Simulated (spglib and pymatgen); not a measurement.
# Sc6Al16Rh7: a form to analyse

```cif
data_Al64Rh28Sc24
_chemical_formula_sum 'Sc24 Al64 Rh28'
_space_group_name_H-M_alt 'Fm-3m'
_space_group_IT_number 225
_space_group_name_Hall '-F 4 2 3'
_cell_length_a 12.39148
_cell_length_b 12.39148
_cell_length_c 12.39148
_cell_angle_alpha 90.000
_cell_angle_beta 90.000
_cell_angle_gamma 90.000
loop_
_atom_site_label
_atom_site_type_symbol
_atom_site_symmetry_multiplicity
_atom_site_Wyckoff_symbol
_atom_site_fract_x
_atom_site_fract_y
_atom_site_fract_z
_atom_site_occupancy
Sc1 Sc 24 e 0.00000 0.00000 0.29553 1
Al1 Al 32 f 0.11930 0.11930 0.11930 1
Al2 Al 32 f 0.33267 0.33267 0.33267 1
Rh1 Rh 4 a 0.00000 0.00000 0.00000 1
Rh2 Rh 24 d 0.00000 0.25000 0.25000 1
```

Task: Which lines does a powder of this crystal give with neutron radiation (λ = 1.5401 Å)?

Result: Simulated powder pattern, neutron, λ = 1.5401 Å (kinematic, ideal powder, no thermal factors, coherent scattering alone; the 30 strongest lines at most, above 1 %, up to 2θ = 90°):

```tsv
2θ (°)	I/Imax (%)	hkl
20.25	6.3	(220)
24.86	7.1	(222)
28.79	24	(400)
31.43	21	(331)
32.27	3.7	(420)
35.45	30	(422)
37.68	75	(511)+(333)
41.16	100	(440)
43.78	15	(600)+(442)
51.00	5.6	(444)
52.69	18	(551)+(711)
53.25	5.6	(640)
57.02	32	(731)+(553)
59.62	14	(800)
61.15	24	(733)
61.65	3.1	(644)+(820)
63.65	41	(822)+(660)
65.12	19	(555)+(751)
67.54	10	(840)
68.96	16	(753)+(911)
69.44	18	(842)
72.71	4.9	(931)
75.02	25	(844)
76.39	37	(933)+(771)
76.84	6.5	(10 0 0)+(860)
78.65	15	(862)+(10 2 0)
80.00	48	(773)+(951)
80.45	13	(666)+(10 2 2)
84.03	12	(10 4 0)+(864)
89.35	10	(880)
```

Structure: Materials Project mp-1194154, relaxed with DFT. (spglib and pymatgen; tolerance 0.01 Å.)
